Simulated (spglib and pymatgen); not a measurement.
Mn2CdO4: tetragonal, a = 5.8447 Å, b = 5.8447 Å, c = 9.8376 Å, α = 90.00°, β = 90.00°, γ = 90.00°.

Problem. Give the spacings of the planes (3 -1 -2) and (3 -2 3) and the angle between them.

Solution. d(3 -1 -2) = 1.730 Å, d(3 -2 3) = 1.453 Å, angle between normals 49.2°; both lie in the zone [-7 -15 -3].

Problem. Give the spacings of the planes (331) and (1 -1 1) and the angle between them.

Solution. d(331) = 1.364 Å, d(1 -1 1) = 3.810 Å, angle between normals 86.9°; both lie in the zone [2 -1 -3].

Problem. Give the spacings of the planes (3 -1 1) and (3 -2 -1) and the angle between them.

Solution. d(3 -1 1) = 1.816 Å, d(3 -2 -1) = 1.599 Å, angle between normals 25.1°; both lie in the zone [1 2 -1].

Coordinates from mp-18720 of the Materials Project (computed, not measured). (spglib and pymatgen; tolerance 0.01 Å.)
